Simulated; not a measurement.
## Li3VP2O8: paramagnetic NMR shifts

How far does V shift the 7Li, 31P and 17O resonances of Li3VP2O8 at 298 K?

Program: an electronic-structure code. Level of theory: DFT, PBEsol+U, plane-wave PAW, default files (PAW set soft_2), collinear spin, scalar-relativistic. Results are calculated unless marked as measured.

## 1. The starting structure

The structure is monoclinic, space group P2_1/c (No. 14). The conventional cell has a = 4.932 Å, b = 8.866 Å, c = 7.862 Å, α = 90.00°, β = 124.43°, γ = 90.00°. Nearest to V lie 6 O at 2.01 to 2.14 Å. Nearest to P lie 4 O at 1.52 to 1.57 Å. O has 1 P at 1.57 Å and 2 Li at 2.05 to 2.27 Å and 1 V at 2.14 Å nearest. O has 1 P at 1.52 Å and 3 Li at 1.98 to 2.30 Å nearest. Nearest to O lie 1 P at 1.57 Å and 1 V at 2.01 Å and 1 Li at 2.19 Å. Nearest to O lie 1 P at 1.57 Å and 1 V at 2.01 Å and 1 Li at 2.29 Å. Farther neighbours and most contacts between anions are not listed.

The cell is a computed entry of the Materials Project; it need not be the form that is stable at ambient conditions. The atoms were relaxed beforehand at this level of theory at fixed cell, with all moments parallel.

## 2. Saturated spin state

The hyperfine field is read from the state with all V moments parallel, which stands for the saturated paramagnet. A Hubbard U holds the open shell closer to the ion than the plain functional does, which changes how much spin reaches the ligands.

File input.yaml:

```yaml
crystal:
  lattice:
    - [4.932362, 0.0, 0.0]
    - [0.0, 8.865731, 0.0]
    - [-4.445713, 0.0, 6.484609]
  atoms:
    - { symbol: V, position: [0.5, 0.0, 0.0], spin: 2.0 }
    - { symbol: V, position: [0.5, 0.5, 0.5], spin: 2.0 }
    - { symbol: P, position: [0.8112529984, 0.8185415199, 0.7820582667] }
    - { symbol: P, position: [0.1887470016, 0.3185415199, 0.7179417333] }
    - { symbol: P, position: [0.8112529984, 0.6814584801, 0.2820582667] }
    - { symbol: P, position: [0.1887470016, 0.1814584801, 0.2179417333] }
    - { symbol: O, position: [0.1756198492, 0.1442527217, 0.7443845097] }
    - { symbol: O, position: [0.7453767706, 0.9028524885, 0.5937401035] }
    - { symbol: O, position: [0.5332765914, 0.6429870991, 0.3143063008] }
    - { symbol: O, position: [0.1523902902, 0.8662832047, 0.9779160601] }
    - { symbol: O, position: [0.4667234086, 0.1429870991, 0.1856936992] }
    - { symbol: O, position: [0.8476097098, 0.3662832047, 0.5220839399] }
    - { symbol: O, position: [0.2546232294, 0.4028524885, 0.9062598965] }
    - { symbol: O, position: [0.8243801508, 0.6442527217, 0.7556154903] }
    - { symbol: O, position: [0.8243801508, 0.8557472783, 0.2556154903] }
    - { symbol: O, position: [0.7453767706, 0.5971475115, 0.0937401035] }
    - { symbol: O, position: [0.1523902902, 0.6337167953, 0.4779160601] }
    - { symbol: O, position: [0.1756198492, 0.3557472783, 0.2443845097] }
    - { symbol: O, position: [0.8476097098, 0.1337167953, 0.0220839399] }
    - { symbol: O, position: [0.4667234086, 0.3570129009, 0.6856936992] }
    - { symbol: O, position: [0.2546232294, 0.0971475115, 0.4062598965] }
    - { symbol: O, position: [0.5332765914, 0.8570129009, 0.8143063008] }
    - { symbol: Li, position: [0.3334583558, 0.8620811883, 0.3182770235] }
    - { symbol: Li, position: [0.6665416442, 0.3620811883, 0.1817229765] }
    - { symbol: Li, position: [0.0, 0.0, 0.5] }
    - { symbol: Li, position: [0.3334583558, 0.6379188117, 0.8182770235] }
    - { symbol: Li, position: [0.0, 0.5, 0.0] }
    - { symbol: Li, position: [0.6665416442, 0.1379188117, 0.6817229765] }
magnetization:
  spin_polarized: true
kpoints:
  mp_grid: { grid: [6, 3, 4] }
scf:
  lower_state_search: "off"
  occupations: { method: fermi_dirac, width: 0.02 }
hamiltonian:
  xc: pbesol
  hubbard: [{ species: V, l: d, u_eff: 3.25 }]
output:
  efg:
    contact_densities: true
    quadrupole_moments_barn: { V: -0.052, O: -0.02558, Li: -0.0401 }
  forces: false
  write_density: true
  write_potential: true
  elf: true
  volumetric_format: npy
```

Launch:

```console
dft run input.yaml --threads 4 --pin off --max-ram 16384MiB --backend cpu --events-out ev --progress --plain --runs-dir out
```

Numbers of over 12 decimals in the logs are rounded to 6 here.

The log of the run:

```text
[a pick of lines, long numbers rounded; other set-up, energy and force rows are left out]
Functional definition: PBEsol
Crystal: 28 atoms, lattice volume = 283.565 Å³
Basis set: ecut = 420 eV, 5511 PW (Γ)
Symmetry: 4 space group operations
Magnetic group: BNS 14.75 (UNI 82), of the structure as read, at distance tolerance 6.6e-5 Å
k-points: 28 of 72
Functional: x = pbesol(κ = 0.804, μ = 0.123457), c = pbesol(β = 0.046)
SCF iter   1: F=—  HF=-18953.929452 eV  |F-HF|=—  |Δ(HF+E_count)|=         —  Δρ=9.38e-2 (↑9.38e-2 ↓5.57e-2)  dr2=8.57e1  dr2_m=1.94e0  M=4.000 μB ∫|m|=6.972 μB  β_m=1.00  ethr=3.10e-3  ⟨swp⟩=6.5  Hψ=26977  notcnv=0  defer=449
preconditioner: auto → Kerker (q_TF=auto, 2.480 Å⁻¹)  [metal: Δε(μ)=0.001 eV  Ē_g=14.607 eV  σ=0.020 eV  W_gap=0.02  n_scr=68 (ndim 8)  ℏωp=25.3 eV  f_vac=0.000  D(μ)=14.03/eV (n_scr^D=126)]
SCF iter   2: F=—  HF=-18944.736301 eV  |F-HF|=—  |Δ(HF+E_count)|=    9.19e0  Δρ=3.90e-2 (↑3.90e-2 ↓3.17e-2)  dr2=1.39e1  dr2_m=4.59e-1  M=4.000 μB ∫|m|=5.397 μB  β_m=0.30  ethr=3.10e-3  ⟨swp⟩=3.3  Hψ=12480  notcnv=0  defer=1243
SCF iter   3: F=—  HF=-18943.323887 eV  |F-HF|=—  |Δ(HF+E_count)|=    1.41e0  Δρ=2.61e-2 (↑2.61e-2 ↓2.03e-2)  dr2=5.17e0  dr2_m=3.40e-1  M=4.000 μB ∫|m|=5.207 μB  β_m=0.30  ethr=3.10e-3  ⟨swp⟩=2.8  Hψ=9324  notcnv=0  defer=1243
SCF iter   4: F=—  HF=-18942.958504 eV  |F-HF|=—  |Δ(HF+E_count)|=   3.65e-1  Δρ=1.51e-2 (↑1.51e-2 ↓1.35e-2)  dr2=8.74e-1  dr2_m=2.42e-1  M=4.000 μB ∫|m|=4.976 μB  β_m=0.30  ethr=3.10e-3  ⟨swp⟩=2.7  Hψ=8534  notcnv=0  defer=1243
SCF iter   5: F=—  HF=-18943.266278 eV  |F-HF|=—  |Δ(HF+E_count)|=   3.08e-1  Δρ=1.10e-2 (↑1.10e-2 ↓6.51e-3)  dr2=1.99e-1  dr2_m=1.76e-1  M=4.000 μB ∫|m|=4.762 μB  β_m=0.30  ethr=5.46e-4  ⟨swp⟩=3.5  Hψ=10118  notcnv=0  defer=1338
SCF iter   6: F=—  HF=-18943.498234 eV  |F-HF|=—  |Δ(HF+E_count)|=   2.32e-1  Δρ=8.18e-3 (↑8.18e-3 ↓5.41e-3)  dr2=1.26e-1  dr2_m=1.03e-1  M=4.000 μB ∫|m|=4.676 μB  β_m=0.30  ethr=1.24e-4  ⟨swp⟩=2.9  Hψ=6566  notcnv=0  defer=1337
SCF iter   7: F=—  HF=-18943.624405 eV  |F-HF|=—  |Δ(HF+E_count)|=   1.26e-1  Δρ=6.15e-3 (↑2.67e-3 ↓6.15e-3)  dr2=6.57e-2  dr2_m=4.19e-2  M=4.000 μB ∫|m|=4.667 μB  β_m=1.00  ethr=7.89e-5  ⟨swp⟩=3.6  Hψ=10269  notcnv=0  defer=1339
SCF iter   8: F=—  HF=-18943.688367 eV  |F-HF|=—  |Δ(HF+E_count)|=   6.40e-2  Δρ=1.49e-3 (↑8.47e-4 ↓1.49e-3)  dr2=7.34e-3  dr2_m=2.12e-3  M=4.000 μB ∫|m|=4.551 μB  β_m=0.30  ethr=4.11e-5  ⟨swp⟩=3.7  Hψ=11147  notcnv=0  defer=1339
SCF iter   9: F=—  HF=-18943.722018 eV  |F-HF|=—  |Δ(HF+E_count)|=   3.37e-2  Δρ=1.72e-3 (↑1.72e-3 ↓6.01e-4)  dr2=6.48e-3  dr2_m=3.02e-3  M=4.000 μB ∫|m|=4.505 μB  β_m=0.30  ethr=4.59e-6  ⟨swp⟩=3.0  Hψ=9392  notcnv=0  defer=1339
SCF iter  10: F=—  HF=-18943.740317 eV  |F-HF|=—  |Δ(HF+E_count)|=   1.83e-2  Δρ=1.33e-3 (↑1.33e-3 ↓6.17e-4)  dr2=3.94e-3  dr2_m=2.24e-3  M=4.000 μB ∫|m|=4.478 μB  β_m=0.65  ethr=4.05e-6  ⟨swp⟩=2.9  Hψ=9271  notcnv=0  defer=1337
[...]
SCF iter  13: F=—  HF=-18943.764371 eV  |F-HF|=—  |Δ(HF+E_count)|=   1.09e-5  Δρ=1.13e-4 (↑1.13e-4 ↓5.78e-5)  dr2=1.16e-4  dr2_m=5.72e-6  M=4.000 μB ∫|m|=4.373 μB  β_m=0.93  ethr=4.17e-7  ⟨swp⟩=2.5  Hψ=9645  notcnv=0  defer=1309
SCF iter  14: F=—  HF=-18943.764376 eV  |F-HF|=—  |Δ(HF+E_count)|=   4.95e-6  Δρ=7.30e-5 (↑7.30e-5 ↓4.11e-5)  dr2=4.75e-5  dr2_m=1.74e-6  M=4.000 μB ∫|m|=4.372 μB  β_m=0.96  ethr=7.26e-8  ⟨swp⟩=2.0  Hψ=9320  notcnv=0  defer=1309
SCF iter  15: F=—  HF=-18943.764332 eV  |F-HF|=—  |Δ(HF+E_count)|=   4.37e-5  Δρ=4.17e-5 (↑4.17e-5 ↓2.93e-5)  dr2=9.17e-6  dr2_m=1.15e-6  M=4.000 μB ∫|m|=4.373 μB  β_m=0.98  ethr=2.97e-8  ⟨swp⟩=2.0  Hψ=8774  notcnv=0  defer=1309
SCF iter  16: F=—  HF=-18943.764348 eV  |F-HF|=—  |Δ(HF+E_count)|=   1.58e-5  Δρ=3.26e-5 (↑3.26e-5 ↓1.23e-5)  dr2=2.05e-6  dr2_m=6.07e-7  M=4.000 μB ∫|m|=4.374 μB  β_m=0.99  ethr=5.73e-9  ⟨swp⟩=2.0  Hψ=9461  notcnv=0  defer=1309
SCF iter  17: F=—  HF=-18943.764354 eV  |F-HF|=—  |Δ(HF+E_count)|=   6.48e-6  Δρ=2.90e-5 (↑2.90e-5 ↓1.03e-5)  dr2=1.79e-6  dr2_m=4.97e-7  M=4.000 μB ∫|m|=4.374 μB  β_m=1.00  ethr=1.28e-9  ⟨swp⟩=2.2  Hψ=9362  notcnv=0  defer=1307
SCF iter  18: F=—  HF=-18943.764363 eV  |F-HF|=—  |Δ(HF+E_count)|=   8.72e-6  Δρ=2.50e-5 (↑2.50e-5 ↓5.76e-6)  dr2=9.42e-7  dr2_m=3.92e-7  M=4.000 μB ∫|m|=4.374 μB  β_m=0.75  ethr=1.12e-9  ⟨swp⟩=2.1  Hψ=9523  notcnv=0  defer=1307
SCF iter  19: F=—  HF=-18943.764373 eV  |F-HF|=—  |Δ(HF+E_count)|=   1.04e-5  Δρ=1.95e-5 (↑1.95e-5 ↓4.90e-6)  dr2=6.86e-7  dr2_m=2.39e-7  M=4.000 μB ∫|m|=4.374 μB  β_m=0.48  ethr=5.89e-10  ⟨swp⟩=2.3  Hψ=9663  notcnv=0  defer=1307
SCF iter  20: F=—  HF=-18943.764381 eV  |F-HF|=—  |Δ(HF+E_count)|=   7.23e-6  Δρ=1.45e-5 (↑1.45e-5 ↓3.59e-6)  dr2=4.05e-7  dr2_m=1.24e-7  M=4.000 μB ∫|m|=4.374 μB  β_m=0.50  ethr=4.29e-10  ⟨swp⟩=2.4  Hψ=9643  notcnv=0  defer=1307
SCF iter  21: F=—  HF=-18943.764385 eV  |F-HF|=—  |Δ(HF+E_count)|=   4.92e-6  Δρ=8.29e-6 (↑8.29e-6 ↓2.01e-6)  dr2=1.17e-7  dr2_m=4.70e-8  M=4.000 μB ∫|m|=4.374 μB  β_m=1.00  ethr=2.53e-10  ⟨swp⟩=2.9  Hψ=9961  notcnv=0  defer=1307
SCF iter  22: F=-18943.764388 eV  HF=-18943.764388 eV  |F-HF|=1.80e-8  |Δ(HF+E_count)|=   2.27e-6  Δρ=5.01e-6 (↑5.01e-6 ↓3.11e-6)  dr2=9.99e-8  dr2_m=1.30e-8  M=4.000 μB ∫|m|=4.374 μB  ethr=6.25e-11  ⟨swp⟩=15.9  Hψ=36627  notcnv=0
[...]
electrostatic potential = -620.472473 V   contact ρ = 2142.536575 e/Å³   contact ρ_s (e/Å³): all electrons -0.042167, valence -0.065825
  atom  11  O  V_zz =    +9.312955   η = 0.3494   by run symmetry: allowed   C_q = -5.7603 MHz
            electrostatic potential = -620.445924 V   contact ρ = 2142.313061 e/Å³   contact ρ_s (e/Å³): all electrons -0.054839, valence -0.065041
  atom  12  O  V_zz =    +8.926951   η = 0.2230   by run symmetry: allowed   C_q = -5.5215 MHz
            electrostatic potential = -620.472473 V   contact ρ = 2142.536575 e/Å³   contact ρ_s (e/Å³): all electrons -0.042167, valence -0.065825
  atom  13  O  V_zz =    +7.958164   η = 0.1057   by run symmetry: allowed   C_q = -4.9223 MHz
            electrostatic potential = -621.162163 V   contact ρ = 2142.633010 e/Å³   contact ρ_s (e/Å³): all electrons +0.009512, valence +0.008015
  atom  14  O  V_zz =    +9.202169   η = 0.2445   by run symmetry: allowed   C_q = -5.6917 MHz
            electrostatic potential = -620.445445 V   contact ρ = 2142.316256 e/Å³   contact ρ_s (e/Å³): all electrons -0.103017, valence -0.109265
  atom  15  O  V_zz =    +9.202169   η = 0.2445   by run symmetry: allowed   C_q = -5.6917 MHz
            electrostatic potential = -620.445445 V   contact ρ = 2142.316256 e/Å³   contact ρ_s (e/Å³): all electrons -0.103017, valence -0.109265
  atom  16  O  V_zz =    +7.958164   η = 0.1057   by run symmetry: allowed   C_q = -4.9223 MHz
            electrostatic potential = -621.162163 V   contact ρ = 2142.633010 e/Å³   contact ρ_s (e/Å³): all electrons +0.009512, valence +0.008015
  atom  17  O  V_zz =    +8.926951   η = 0.2230   by run symmetry: allowed   C_q = -5.5215 MHz
            electrostatic potential = -620.472473 V   contact ρ = 2142.536575 e/Å³   contact ρ_s (e/Å³): all electrons -0.042167, valence -0.065825
  atom  18  O  V_zz =    +9.202169   η = 0.2445   by run symmetry: allowed   C_q = -5.6917 MHz
            electrostatic potential = -620.445445 V   contact ρ = 2142.316256 e/Å³   contact ρ_s (e/Å³): all electrons -0.103017, valence -0.109265
  atom  19  O  V_zz =    +8.926951   η = 0.2230   by run symmetry: allowed   C_q = -5.5215 MHz
            electrostatic potential = -620.472473 V   contact ρ = 2142.536575 e/Å³   contact ρ_s (e/Å³): all electrons -0.042167, valence -0.065825
  atom  20  O  V_zz =    +9.312955   η = 0.3494   by run symmetry: allowed   C_q = -5.7603 MHz
            electrostatic potential = -620.445924 V   contact ρ = 2142.313061 e/Å³   contact ρ_s (e/Å³): all electrons -0.054839, valence -0.065041
  atom  21  O  V_zz =    +7.958164   η = 0.1057   by run symmetry: allowed   C_q = -4.9223 MHz
            electrostatic potential = -621.162163 V   contact ρ = 2142.633010 e/Å³   contact ρ_s (e/Å³): all electrons +0.009512, valence +0.008015
  atom  22  O  V_zz =    +9.312955   η = 0.3494   by run symmetry: allowed   C_q = -5.7603 MHz
            electrostatic potential = -620.445924 V   contact ρ = 2142.313061 e/Å³   contact ρ_s (e/Å³): all electrons -0.054839, valence -0.065041
  atom  23  Li V_zz =    +0.214100   η = 0.4622   by run symmetry: allowed   C_q = -0.2076 MHz
            electrostatic potential = -168.338491 V   contact ρ = 92.846810 e/Å³   contact ρ_s (e/Å³): all electrons +0.000724, valence +0.000696
  atom  24  Li V_zz =    +0.214100   η = 0.4622   by run symmetry: allowed   C_q = -0.2076 MHz
            electrostatic potential = -168.338491 V   contact ρ = 92.846810 e/Å³   contact ρ_s (e/Å³): all electrons +0.000724, valence +0.000696
  atom  25  Li V_zz =    +0.300168   η = 0.3375   by run symmetry: allowed   C_q = -0.2910 MHz
            electrostatic potential = -169.077578 V   contact ρ = 92.949738 e/Å³   contact ρ_s (e/Å³): all electrons +0.001232, valence +0.001205
  atom  26  Li V_zz =    +0.214100   η = 0.4622   by run symmetry: allowed   C_q = -0.2076 MHz
            electrostatic potential = -168.338491 V   contact ρ = 92.846810 e/Å³   contact ρ_s (e/Å³): all electrons +0.000724, valence +0.000696
  atom  27  Li V_zz =    +0.300168   η = 0.3375   by run symmetry: allowed   C_q = -0.2910 MHz
            electrostatic potential = -169.077578 V   contact ρ = 92.949738 e/Å³   contact ρ_s (e/Å³): all electrons +0.001232, valence +0.001205
  atom  28  Li V_zz =    +0.214100   η = 0.4622   by run symmetry: allowed   C_q = -0.2076 MHz
            electrostatic potential = -168.338491 V   contact ρ = 92.846810 e/Å³   contact ρ_s (e/Å³): all electrons +0.000724, valence +0.000696
--- Band table (eV; the first three rows and the last of 56) ---
  k-point 0 ↑: bands = ["-59.0209", "-59.0208", "-37.6335", "-37.6330", "-37.6318", "-37.6317", "-36.9994", "-36.9994", "-33.1482", "-33.1481", "-32.9742", "-32.9742", "-32.6954", "-32.6954", "-15.3286", "-15.0772", "-14.9571", "-14.8906", "-12.8889", "-12.6560", "-12.6240", "-12.5989", "-12.5742", "-12.5584", "-12.5435", "-12.5231", "-12.4079", "-12.3288", "-12.2847", "-12.2021", "-3.1159", "-2.6265", "-2.5434", "-2 [...]
  k-point 1 ↑: bands = ["-59.0209", "-59.0208", "-37.6334", "-37.6331", "-37.6318", "-37.6317", "-36.9993", "-36.9993", "-33.1482", "-33.1481", "-32.9742", "-32.9742", "-32.6954", "-32.6954", "-15.2776", "-15.0560", "-15.0042", "-14.9371", "-12.8526", "-12.6621", "-12.6374", "-12.6159", "-12.5689", "-12.5613", "-12.5578", "-12.4634", "-12.4397", "-12.2934", "-12.2721", "-12.2385", "-3.0480", "-2.6934", "-2.5259", "-2 [...]
  k-point 2 ↑: bands = ["-59.0208", "-59.0208", "-37.6333", "-37.6333", "-37.6317", "-37.6317", "-36.9993", "-36.9993", "-33.1482", "-33.1482", "-32.9742", "-32.9742", "-32.6954", "-32.6954", "-15.1452", "-15.1452", "-15.0026", "-15.0026", "-12.7680", "-12.7680", "-12.6002", "-12.6002", "-12.5919", "-12.5919", "-12.5008", "-12.5008", "-12.3471", "-12.3471", "-12.2602", "-12.2602", "-2.8772", "-2.8772", "-2.4414", "-2 [...]
  k-point 27 ↓: bands = ["-57.1078", "-57.1078", "-37.6330", "-37.6330", "-37.6311", "-37.6311", "-36.9989", "-36.9989", "-31.6848", "-31.6848", "-31.1502", "-31.1502", "-30.3197", "-30.3197", "-15.0420", "-15.0420", "-14.9603", "-14.9603", "-12.8724", "-12.8724", "-12.6362", "-12.6362", "-12.5980", "-12.5980", "-12.5400", "-12.5400", "-12.4315", "-12.4315", "-12.2493", "-12.2493", "-2.5169", "-2.5169", "-2.4303", "- [...]
Occupation matrices written to <dir>
[key lines of the parts left out:]
SCF converged after 22 iterations
Magnetization: 4.0000 μB (82.0000 up, 78.0000 down)
Free energy (F): -18943.764388 eV
Fermi energy:    6.685743 eV
```

Wall time 90 s (4 threads of Intel Xeon Platinum 8259CL at 2.50GHz (Skylake/Cascade Lake), shared host); peak memory 2.1 GiB; 5.5 min of CPU time.

The cell holds 4.00 μB on 2 V, so S = 1.00. The contact field is B = (2μ₀/3) μB ρ_s, 7.769 T for 1 e/Å³, and A_iso = γB/(2πS) sums over all ions. The valence part leaves out the polarisation of the shells that the files keep in the core (H has none; for Li and Na most or all inner electrons count as valence):

```csv
site,atom,atoms in cell,links to V,field (T),valence part (T),A_iso (MHz)
Li(1),23,4,3 V through links of 99° (1) and 109° (2),0.00562,0.00541,0.0930
Li(2),25,2,2 V through links of 102° (2),0.00957,0.00937,0.158
P,3,4,3 V through links of 129 to 134° (3),1.62,1.58,27.9
O(1),7,4,bonded to 1 V at 2.14 Å,-0.800,-0.849,4.62
O(2),8,4,no V within 3.2 Å,0.0739,0.0623,-0.427
O(3),9,4,bonded to 1 V at 2.01 Å,-0.426,-0.505,2.46
O(4),10,4,bonded to 1 V at 2.01 Å,-0.328,-0.511,1.89
```

Spin density in the ab plane at fractional z = 0.000, with atoms of V and O and Li within 0.2 Å of it.

Values in e/Å³, 24 rows by 14 columns, each cell a mean:
```
0.0 0.0 0.0 0.0 0.0 0.1 0.9 1.5 1.1 0.3 0.1 0.0 0.0 0.0
0.0 0.0 0.0 0.0 0.0 0.0 0.2 0.3 0.4 0.2 0.0 0.0 0.0 0.0
0.0 0.0 0.0 0.0 0.0 0.0 0.0 0.0 0.1 0.0 0.0 0.0 0.0 0.0
0.0 0.0 0.0 0.0 0.0 0.0 0.0 0.0 0.0 0.0 0.0 0.0 0.0 0.0
0.0 0.0 0.0 0.0 0.0 0.0 0.0 0.0 0.0 0.0 0.0 0.0 0.0 0.0
0.0 0.0 0.0 0.0 0.0 0.0 0.0 0.0 0.0 0.0 0.0 0.0 0.0 0.0
0.0 0.0 0.0 0.0 0.0 0.0 0.0 0.0 0.0 0.0 0.0 0.0 0.0 0.0
0.0 0.0 0.0 0.0 0.0 0.0 0.0 0.0 0.0 0.0 0.0 0.0 0.0 0.0
0.0 0.0 0.0 0.0 0.0 0.0 0.0 0.0 0.0 0.0 0.0 0.0 0.0 0.0
0.0 0.0 0.0 0.0 0.0 0.0 0.0 0.0 0.0 0.0 0.0 0.0 0.0 0.0
0.0 0.0 0.0 0.0 0.0 0.0 0.0 0.0 0.0 0.0 0.0 0.0 0.0 0.0
0.0 0.0 0.0 0.0 0.0 0.0 0.0 0.0 0.0 0.0 0.0 0.0 0.0 0.0
0.0 0.0 0.0 0.0 0.0 0.0 0.0 0.0 0.0 0.0 0.0 0.0 0.0 0.0
0.0 0.0 0.0 0.0 0.0 0.0 0.0 0.0 0.0 0.0 0.0 0.0 0.0 0.0
0.0 0.0 0.0 0.0 0.0 0.0 0.0 0.0 0.0 0.0 0.0 0.0 0.0 0.0
0.0 0.0 0.0 0.0 0.0 0.0 0.0 0.0 0.0 0.0 0.0 0.0 0.0 0.0
0.0 0.0 0.0 0.0 0.0 0.0 0.0 0.0 0.0 0.0 0.0 0.0 0.0 0.0
0.0 0.0 0.0 0.0 0.0 0.0 0.0 0.0 0.0 0.0 0.0 0.0 0.0 0.0
0.0 0.0 0.0 0.0 0.0 0.0 0.0 0.0 0.0 0.0 0.0 0.0 0.0 0.0
0.0 0.0 0.0 0.0 0.0 0.0 0.0 0.0 0.0 0.0 0.0 0.0 0.0 0.0
0.0 0.0 0.0 0.0 0.0 0.0 0.0 0.0 0.0 0.0 0.0 0.0 0.0 0.0
0.0 0.0 0.0 0.0 0.0 0.1 0.1 0.1 0.1 0.0 0.0 0.0 0.0 0.0
0.0 0.0 0.0 0.0 0.1 0.5 0.8 0.7 0.3 0.0 0.0 0.0 0.0 0.0
0.0 0.0 0.0 0.0 0.1 0.6 1.7 2.1 0.9 0.1 0.0 0.0 0.0 0.0
```
Columns run along a (4.9 Å), rows up along b (8.9 Å). Atoms in or near the plane, at fractional coordinates: V at (0.50, 0.00), O at (0.15, 0.87), O at (0.85, 0.13), Li at (0.00, 0.50).

(Part 1 of 2 ends here.)

[Logs are printed without paths, hosts, clocks, repeated set-up lines and the standing remarks that a program may print on its own settings, such as how far it seeks lower states.]

[Hosts, paths, dates, database ids (printed as entryN), source tags and the programs' standing remarks are cut or masked in the printed files.]
